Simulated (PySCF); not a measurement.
Gas-phase reaction: 2 SnHCl₃ → SnCl₂ + H₂ + SnCl₄

Method: PySCF energies plus ideal-gas RRHO corrections (1 bar). † marks an energy on the PBE0/def2-TZVP geometry and frequencies. CCSD(T) freezes the core. All species are closed-shell singlets. Sn: scalar-relativistic def2 core potential, no spin-orbit coupling. SnHCl₃: computed as isolated molecules; such fragments, hydroxides, amides, oligomers or adducts are transient or little studied in the gas. CCSD(T) isn't extrapolated to the basis-set limit; its ΔH°(298 K) is -5.1 kJ in def2-SVP and -11.5 kJ in def2-TZVPP. The harmonic model lacks anharmonicity and excited electronic states, which grow with temperature; levels with a mode under 35 cm⁻¹ are left out. Soft modes under 120 cm⁻¹ make the harmonic entropy rough for SnHCl₃, SnCl₂, SnCl₄.

```csv
level,"ΔE electronic, kJ","ΔH°(298 K), kJ","ΔS°(298 K), J/K","ΔG°(600 K), kJ"
CCSD(T)/def2-SVP†,-1,-5,113,-74
CCSD(T)/def2-TZVPP†,-7,-11,113,-80
M06-2X/def2-TZVP†,-14,-18,113,-86
PBE/def2-TZVP†,-34,-39,113,-107
PBE0/def2-QZVP†,-12,-17,113,-85
LDA/def2-TZVP†,2,-2,113,-71
ωB97M-V/def2-TZVP†,-10,-15,113,-83
```
ΔH° is lowest at PBE/def2-TZVP† and highest at LDA/def2-TZVP†. No reference value is set beside these.
